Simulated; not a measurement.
Space group Pm-3m (No. 221); a = b = c = 3.923 Å, α = β = γ = 90.00°

```json
[
 {"atom": "Li", "site": "1a", "symmetry": "m-3m", "x": "0.0000", "y": "0.0000", "z": "0.0000"},
 {"atom": "Ta", "site": "1b", "symmetry": "m-3m", "x": "0.5000", "y": "0.5000", "z": "0.5000"},
 {"atom": "O", "site": "3c", "symmetry": "4/mm.m", "x": "0.0000", "y": "0.5000", "z": "0.5000"}
]
```

**Question.** Decompose the zone-centre vibrations into irreducible representations and say which are IR or Raman active.

**Answer.** Point group m-3m, 5 atoms in the primitive cell, 15 modes. Γ = 4T1u + T2u. Acoustic: T1u. IR active: 3T1u. Raman active: none. Silent: T2u. (Labels as in phonopy's character tables, standard setting.)

The structure was relaxed: HSE06, not spin-polarised, no dispersion term. The cell is a decorated prototype, which may or may not be a known phase. (spglib and pymatgen; tolerance 0.01 Å.)
